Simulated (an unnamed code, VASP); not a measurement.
**AlCl2 in two plane-wave programs**

Wanted: the spread between two codes on one cell, functional and k mesh. The cell is generated by rule, not measured, and may not be a known phase. The cell is taken from a series of VASP runs on this material, whose earlier steps may have relaxed, scaled or displaced it; both programs get it as it stands.

Program: the unnamed code. Level of theory: plane waves, with VASP 6.6.1 beside it; single point at PBE and single point at PBEsol with D4. Results are calculated unless marked as measured.

### 1. Set-up

It takes space group I4/mmm (No. 139, tetragonal). The conventional cell has a = 5.669 Å, b = 5.669 Å, c = 7.643 Å, α = 90.00°, β = 90.00°, γ = 90.00°. Al has 2 Cl at 2.19 Å nearest. Nearest to Cl lie 1 Al at 2.19 Å. Farther neighbours and most contacts between anions are not listed.

### 2. The unnamed code: single point, PBE

The unnamed code runs on its default PAW (the set named soft_2) files.

A single point gives forces, pressure and levels at one fixed geometry, so differences don't come from the geometry; what else differs is listed under the comparison.

The input, input.yaml:

```yaml
crystal:
  lattice:
    - [-2.8347105644, 2.8347105644, 3.8213702069]
    - [2.8347105644, -2.8347105644, 3.8213702069]
    - [2.8347105644, 2.8347105644, -3.8213702069]
  atoms:
    - { symbol: Al, position: [0.5, 0.5, 0.0] }
    - { symbol: Cl, position: [0.7865735095, 0.7865735095, 0.0] }
    - { symbol: Cl, position: [0.2134264905, 0.2134264905, 0.0] }
hamiltonian:
  xc: pbe
  pseudopotentials: { kind: paw }
kpoints:
  mp_grid: { grid: [5, 5, 5] }
scf:
  occupations: { method: fermi_dirac, width: 0.05 }
  n_extra_bands: 4
output:
  forces: true
  stress: true
  eigenvalues: true
```

Launch:

```
$ dft run input.yaml --threads 2 --pin off --max-ram 4608MiB --backend cpu --events-out ev --progress --plain --runs-dir out
```

Numbers of over 12 decimals in the logs are rounded to 6 here.

The program printed:

```text
scf.n_extra_bands = 4 over 9 filled bands (N_el = 17.0): the run solves 13 bands
Engine: dft, aarch64-unknown-linux-gnu
Pseudopotentials: kind: paw
Pseudopotential: Al, paw, valence charge 3, recommended cutoff 420 eV (normal), Al.paw
Pseudopotential: Cl, paw, valence charge 7, recommended cutoff 420 eV (normal), Cl.paw
Functional definition: PBE
  parameter kappa = 0.804
  parameter beta = 0.066725
  exchange = pbe_x(kappa = kappa, mu = beta*pi^2/3)
  correlation = pbe_c(beta = beta)
Crystal: 3 atoms, lattice volume = 122.828 Å³
Basis set: ecut = 420 eV, 2413 PW (Γ), exchange–correlation on 80×80×80 points (8 copies of the dense FFT grid, shifted against one another)
Bands: 13, of which v1, the nominal top of the filled ones, is band 9 counted from 1 (8 counted from 0)
Symmetry: 16 space group operations
Space group: I4/mmm (ITA 139), of the structure as read, at distance tolerance 5.0e-5 Å
k-points: 18 of 125
Non-local potential: Al, projectors of the file, l = 0: 2, l = 1: 2, l = 2: 1
Non-local potential: Cl, projectors of the file, l = 0: 2, l = 1: 2, l = 2: 2
PAW form: soft (Blöchl's): semilocal exchange-correlation on the pseudo side does not see the compensation charge
PAW one-centre angular grid: Al, 110 points (default); XC on 64 Gauss nodes
PAW one-centre angular grid: Cl, 110 points (default); XC on 64 Gauss nodes
Initial density: superposition of atomic densities (neutral atoms: chi_scale 0, normalization atom), corrected by the library's trained network
Initial wavefunctions: pseudopotential atomic-orbital guess
Functional: x = pbe(κ = 0.804, μ = 0.219515), c = pbe(β = 0.066725)
SCF iter   1: F=—  HF=-2697.946913 eV  |F-HF|=—  |Δ(HF+E_count)|=         —  Δρ=3.05e-3  dr2=1.94e-2  ethr=1.77e-3  ⟨swp⟩=7.9  Hψ=1674  notcnv=0
preconditioner: auto → LDOS  [metal: Δε(μ)=0.022 eV  Ē_g=7.570 eV  σ=0.050 eV  W_gap=0.11  n_scr=14 (ndim 8)  ℏωp=12.1 eV  f_vac=0.158  D(μ)=2.55/eV (n_scr^D=14)  β→1.0]
SCF iter   2: F=—  HF=-2697.939384 eV  |F-HF|=—  |Δ(HF+E_count)|=   7.53e-3  Δρ=1.26e-3  dr2=3.57e-3  ethr=1.14e-4  ⟨swp⟩=2.4  Hψ=598  notcnv=0
SCF iter   3: F=—  HF=-2697.939973 eV  |F-HF|=—  |Δ(HF+E_count)|=   5.89e-4  Δρ=9.37e-4  dr2=1.20e-3  ethr=2.10e-5  ⟨swp⟩=2.0  Hψ=431  notcnv=0
SCF iter   4: F=—  HF=-2697.939743 eV  |F-HF|=—  |Δ(HF+E_count)|=   2.29e-4  Δρ=2.44e-4  dr2=1.20e-4  ethr=7.07e-6  ⟨swp⟩=2.0  Hψ=354  notcnv=0
SCF iter   5: F=—  HF=-2697.939755 eV  |F-HF|=—  |Δ(HF+E_count)|=   1.22e-5  Δρ=9.25e-5  dr2=2.41e-5  ethr=7.08e-7  ⟨swp⟩=2.6  Hψ=380  notcnv=0
SCF iter   6: F=—  HF=-2697.939752 eV  |F-HF|=—  |Δ(HF+E_count)|=   3.77e-6  Δρ=4.20e-5  dr2=4.98e-6  ethr=1.42e-7  ⟨swp⟩=2.7  Hψ=358  notcnv=0
SCF iter   7: F=—  HF=-2697.939751 eV  |F-HF|=—  |Δ(HF+E_count)|=   7.98e-7  Δρ=1.49e-5  dr2=5.71e-7  ethr=2.93e-8  ⟨swp⟩=2.1  Hψ=322  notcnv=0
SCF iter   8: F=-2697.939751 eV  HF=-2697.939751 eV  |F-HF|=5.48e-9  |Δ(HF+E_count)|=   2.43e-8  Δρ=2.39e-6  dr2=4.92e-9  ethr=5.88e-10  ⟨swp⟩=4.2  Hψ=1133  notcnv=0
SCF 1 converged in 8 iterations: F = -2697.939751 eV  dr2 = 4.92e-9
  greatest PAW one-centre occupation: 0.914 electrons in one spin orbital (limit 2), on the Cl atom at site 2 (counted from 0), in its partial waves of l = 0
SCF converged after 8 iterations
Free energy (F): -2697.939751 eV
Harris-Foulkes:  -2697.939751 eV  (|F-HF|=5.48e-9)
Internal energy: -2697.919792 eV  (E = F + TS)
E sigma→0 (E₀):  -2697.929771 eV
Entropy (-TS):   -0.019959 eV (-6.653 meV/atom)
Fermi energy:    1.020106 eV
--- Per-component energies (eV) ---
  E_band       = -101.979227
  E_kinetic    = 339.791834
  E_local      = -755.449196  (includes V_loc(G=0)·N_el)
  E_nonlocal   = 68.017721
  E_hartree    = 255.302382
  E_xc         = -250.637367
  E_vxc        = -268.279489  (∫ρ·V_xc dr)
  E_paw        = -1785.209272  (= ΣΔE_a)
  E_vpaw       = 3.334388  (= ΣTr[D̂ρ^β])
  E_aug_tail   = 0.000181  (compensation charges beyond the density's cutoff)
  E_ewald      = -569.736075
  E_smearing   = -0.019959  (= −TS)
  E_closure    = -0.000000  (closes the sum)
  Σ components = -2697.939751   (vs F -2697.939751, Δ=0.00e0)
--- Forces (eV/Å), atoms counted from 1 ---
  atom   1  Al     0.00000000    -0.00000000    -0.00000000
  atom   2  Cl    -0.00000000    -0.00000000     0.01405295
  atom   3  Cl     0.00000000     0.00000000    -0.01405295
  max |Σ_I F_I| component: 1.73e-18 eV/Å
--- Stress (GPa, compression-positive) ---
       -0.000237       0.000000       0.000000
        0.000000      -0.000237       0.000000
        0.000000       0.000000       0.120064
  P = ⅓ Tr σ = 0.0399 GPa (0.399 kbar)
--- Band table (eV; the first three rows and the last of 18) ---
  k-point 0: bands = [... 5 lower, -2.9864, -2.6431, -2.6431, -0.0784, 2.6934, 2.6934, 5.5410, 6.9140]
  k-point 1: bands = [... 5 lower, -3.0385, -2.7586, -2.6096, 0.2252, 2.4480, 2.9100, 6.0846, 7.1412]
  k-point 2: bands = [... 5 lower, -3.1199, -2.5543, -2.3575, 0.6349, 2.1279, 3.3557, 6.7272, 7.6390]
  k-point 17: bands = [... 5 lower, -3.3776, -2.4428, -2.4246, 1.0037, 3.3550, 3.6466, 5.3289, 6.2041]
```

Elapsed: 1.2 s, on 2 threads of Arm Neoverse V2, shared host; peak memory 0.34 GiB; 2.1 s of CPU time.

The run ends at a pressure of 0.04 GPa, with forces up to 0.014 eV/Å.

### 3. VASP: single point, PBE

The same cell, functional, mesh and smearing now go to VASP, with its own data sets and cutoff.

Lines of VASP's logs that name or quote its potential files are left out.

The input, INCAR:

```
SYSTEM = AlCl2
PREC = Accurate
ENCUT = 400
EDIFF = 1E-06
NELM = 100
ISMEAR = -1
SIGMA = 0.05
LREAL = .FALSE.
ALGO = Normal
GGA = PE
NBANDS = 14
LORBIT = 11
LWAVE = .FALSE.
LCHARG = .FALSE.
ISIF = 2
```

The input, POSCAR:

```
AlCl2
1.0
   -2.8347105644      2.8347105644      3.8213702069
    2.8347105644     -2.8347105644      3.8213702069
    2.8347105644      2.8347105644     -3.8213702069
Al Cl
1 2
Direct
    0.5000000000      0.5000000000      0.0000000000
    0.7865735095      0.7865735095      0.0000000000
    0.2134264905      0.2134264905      0.0000000000
```

The input, KPOINTS:

```
Automatic mesh
0
Gamma
5 5 5
0 0 0
```

Potentials, in the order of the species: Al and Cl (PBE family, release 64).

Launch:

```
$ mpirun -np 1 vasp_std
```

The program printed:

```text
[banner, memory and clock lines left out]
running    1 mpi-ranks, on    1 nodes
 distrk:  each k-point on    1 cores,    1 groups
 distr:  one band on    1 cores,    1 groups

 POSCAR found type information on POSCAR AlCl
 POSCAR found :  2 types and       3 ions
 LDA part: xc-table for (Slater+PW92), standard interpolation
 POSCAR, INCAR and KPOINTS ok, starting setup
 FFT: planning ... GRIDC
 FFT: planning ... GRID_SOFT
 FFT: planning ... GRID
 WAVECAR not read
 entering main loop
       N       E                     dE             d eps       ncg     rms          rms(c)
DAV:   1     0.882442292224E+02    0.88244E+02   -0.53845E+03   504   0.748E+02
DAV:   2    -0.412032843135E+00   -0.88656E+02   -0.82975E+02   736   0.156E+02
DAV:   3    -0.945141377071E+01   -0.90394E+01   -0.89982E+01   600   0.567E+01
DAV:   4    -0.957770213359E+01   -0.12629E+00   -0.12624E+00   648   0.843E+00
DAV:   5    -0.958049662797E+01   -0.27945E-02   -0.27944E-02   696   0.124E+00    0.923E+00
DAV:   6    -0.893496600667E+01    0.64553E+00   -0.94619E-01   588   0.547E+00    0.545E+00
DAV:   7    -0.885075399271E+01    0.84212E-01   -0.25409E-01   600   0.282E+00    0.172E+00
DAV:   8    -0.884771475765E+01    0.30392E-02   -0.28844E-02   606   0.103E+00    0.352E-01
DAV:   9    -0.884800090148E+01   -0.28614E-03   -0.31470E-03   594   0.346E-01    0.128E-01
DAV:  10    -0.884853741956E+01   -0.53652E-03   -0.68809E-04   564   0.165E-01    0.389E-02
DAV:  11    -0.884872911473E+01   -0.19170E-03   -0.21072E-04   624   0.813E-02    0.343E-02
DAV:  12    -0.884876860895E+01   -0.39494E-04   -0.36591E-05   606   0.381E-02    0.992E-03
DAV:  13    -0.884877459802E+01   -0.59891E-05   -0.90362E-06   636   0.191E-02    0.588E-03
DAV:  14    -0.884877541086E+01   -0.81284E-06   -0.10597E-06   486   0.628E-03
   1 F= -.88487754E+01 E0= -.88387967E+01  d E =-.199574E-01
```

Parts of OUTCAR (step 3):

```text
ion  position               nearest neighbor table
   1  0.500  0.500  0.000-   2 2.19   3 2.19
   2  0.787  0.787  0.000-   1 2.19
   3  0.213  0.213  0.000-   1 2.19

  LATTYP: Found a body centered tetragonal cell.
 ALAT       =     5.6694211288
 C/A-ratio  =     1.3480636277

 Subroutine GETGRP returns: Found 16 space group operations
 (whereof 16 operations were pure point group operations)

The static configuration has the point symmetry D_4h.

 Found     18 irreducible k-points:

   k-points           NKPTS =     18   k-points in BZ     NKDIM =     18   number of bands    NBANDS=     14

   dimension x,y,z NGX =    36 NGY =   36 NGZ =   36
   dimension x,y,z NGXF=    72 NGYF=   72 NGZF=   72

   ENCUT  =  400.0 eV  29.40 Ry    5.42 a.u.   9.03  9.03  9.03*2*pi/ulx,y,z

   NELECT =      17.0000    total number of electrons

 k-points in reciprocal lattice and weights: Automatic mesh
   0.00000000  0.00000000  0.00000000       0.008
   0.20000000  0.00000000 -0.00000000       0.064
   0.40000000  0.00000000  0.00000000       0.064
   0.20000000  0.20000000 -0.00000000       0.064
   0.40000000  0.20000000  0.00000000       0.128
  -0.40000000  0.20000000 -0.00000000       0.128
  -0.20000000  0.20000000  0.00000000       0.032
   0.40000000  0.40000000  0.00000000       0.064
  -0.40000000  0.40000000  0.00000000       0.032
[...]
-0.40000000  0.40000000  0.40000000       0.032
  -0.40000000 -0.40000000  0.40000000       0.016

 average (electrostatic) potential at core
       1 -81.6427       2 -95.9653       3 -95.9653

 E-fermi :   0.5453

 k-point     1 :       0.0000    0.0000    0.0000
  band No.  band energies     occupation
    ...
      5      -3.4669      2.00000
      6      -3.4669      2.00000
      7      -3.1242      2.00000
      8      -3.1242      2.00000
      9      -0.5532      2.00000
     10       2.2184      0.00000
     11       2.2184      0.00000
     12       5.0767      0.00000
     13       6.4742      0.00000
     14       6.9484      0.00000

 k-point     2 :       0.2000    0.0000   -0.0000
  band No.  band energies     occupation
    ...
      5      -3.4768      2.00000
      6      -3.4611      2.00000
      7      -3.2225      2.00000
      8      -3.1829      2.00000
      9      -0.0826      1.99999
     10       2.2243      0.00000
     11       2.4184      0.00000
     12       5.4308      0.00000
     13       6.4448      0.00000
     14       6.7034      0.00000

 k-point     3 :       0.4000    0.0000    0.0000
  band No.  band energies     occupation
    ...
      4      -5.0549      2.00000
      5      -3.4698      2.00000
      6      -3.4186      2.00000
      7      -3.3807      2.00000
      8      -3.3090      2.00000
      9       0.7157      0.06405
     10       2.2413      0.00000
     11       2.7921      0.00000
     12       5.9395      0.00000
     13       6.7120      0.00000
    ...

  Total       -0.0230021     -0.0230021      0.0072316      0.0000000     -0.0000000      0.0000000
  in kB       -0.3000415     -0.3000415      0.0943297      0.0000000     -0.0000000      0.0000000
  external PRESSURE =      -0.1685844 kB  Pullay stress =       0.0000000 kB

  energy-cutoff  :      400.00
  volume of cell :      122.83
      direct lattice vectors                 reciprocal lattice vectors
    -2.834710564  2.834710564  3.821370207     0.000000000  0.176384851  0.130843120
     2.834710564 -2.834710564  3.821370207     0.176384851  0.000000000  0.130843120
     2.834710564  2.834710564 -3.821370207     0.176384851  0.176384851  0.000000000

 POSITION                                       TOTAL-FORCE (eV/Angst)
 -----------------------------------------------------------------------------------
      0.00000      0.00000      3.82137         0.000000      0.000000     -0.000000
      0.00000      0.00000      6.01158        -0.000000     -0.000000      0.001937
      0.00000      0.00000      1.63116         0.000000      0.000000     -0.001937
 -----------------------------------------------------------------------------------
    total drift:                                0.000000      0.000000     -0.000000

  FREE ENERGIE OF THE ION-ELECTRON SYSTEM (eV)
  ---------------------------------------------------
  free  energy   TOTEN  =        -8.8487754109 eV

  energy  without entropy=       -8.8288180449  energy(sigma->0) =       -8.83879673

 total charge
# of ion       s       p       d       tot
------------------------------------------
    1        0.505   0.207   0.000   0.711
    2        1.616   3.491   0.000   5.107
    3        1.616   3.491   0.000   5.107
--------------------------------------------------
tot          3.737   7.189   0.000  10.926

[... 3 further parts left out ...]
```

The run ends at a pressure of -0.02 GPa, with forces up to 0.0019 eV/Å.

### 4. Differences

Known differences besides the potentials themselves: the cutoff is 420 eV in the unnamed code and 400 eV in VASP; VASP leaves aspherical gradient terms in its spheres out (LASPH is not set), the unnamed code keeps them. Total energies have different zeros and are not compared.

Both answers:

```csv
quantity,unnamed code,VASP,difference
pressure (GPa),0.04,-0.02,+0.06
```

At this near-relaxed geometry the largest component of a force difference is 12 meV/Å.

(Continued in part 2 of 2.)

[Lines on the potential files, build, host, timing and source positions are cut from VASP's logs without a mark.]

[Logs are printed without paths, hosts, clocks, repeated set-up lines and the standing remarks that a program may print on its own settings, such as how far it seeks lower states.]

[Hosts, paths, dates, database ids (printed as entryN), source tags and the programs' standing remarks are cut or masked in the printed files.]
